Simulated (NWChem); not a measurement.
Species: C₃H₄ClF; SMILES C/C(F)=C\Cl

Program: NWChem. Pople sets run with spherical d functions. Structure relaxed at the B3LYP/6-31G* (spherical d) level. Level: B3LYP/6-31G* with SMD (1 M gas to 1 M solution), gas-phase geometry.

For solvent water:

solvation free energy (kcal/mol): 0.7
cavity-dispersion-structure term (kcal/mol): 3.6
dipole in solution (D): 1.30

Q: What are these values for solvent toluene?

A: 
- solvation free energy (kcal/mol): -2.9
- cavity-dispersion-structure term (kcal/mol): -1.2
- dipole in solution (D): 1.17
